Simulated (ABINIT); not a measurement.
**A short convergence ladder for LiCl (I4mm, 2 atoms in the cell)**

```
CELL_PARAMETERS angstrom
      0.00000     2.57771     2.57771
      2.57771     0.00000     2.57771
      2.57771     2.57771     0.00000
ATOMIC_POSITIONS crystal
  Li 0.00970 0.00970 0.99030
  Cl 0.50000 0.50000 0.50000
```

Base method: PBEsol, norm-conserving pseudopotentials (PseudoDojo nc-sr-04 PBEsol standard) (plane waves; ABINIT).

Base settings: pseudos = [Li.upf, Cl.upf]; ecut = 74 Ry; ixc = -116133; occopt = 3; tsmear = 0.05 eV; ngkpt = 5 5 5; nshiftk = 1; shiftk = 0 0 0; potentials = PseudoDojo nc-sr-04 PBEsol standard; nband = 10.

**The width of Fermi-Dirac smearing**

The mesh stays at the base's, so the ladder's end is converged at best in this setting alone.

Only quantities that move along the ladder and can be compared are tabulated.

```csv
tsmear,free energy less the last step's (meV/atom),pressure (GPa),gap on the mesh (eV)
1 eV,-51.15,-0.77,6.067
0.5 eV,-0.46,-1.64,6.043
0.2 eV,0.00,-1.65,6.042
0.1 eV,0.00,-1.65,6.042
0.02 eV,0.00,-1.65,6.042
```

Widest tsmear that holds the pressure within 0.05 GPa of the last step, with all finer ones: 0.5 eV; the step before is off by 0.88 GPa.

Widest tsmear that holds the free energy within 1 meV/atom of the last step, with all finer ones: 0.5 eV; the step before is off by 51 meV/atom.

Widest tsmear that holds the gap on the mesh within 0.01 eV of the last step, with all finer ones: 0.5 eV; the step before is off by 0.025 eV.

On the base run: the starting cell has typed, rounded lattice constants, without a prior relaxation at this level. Its lattice was rescaled by up to half a per cent. One atom was moved a little off its site on purpose.
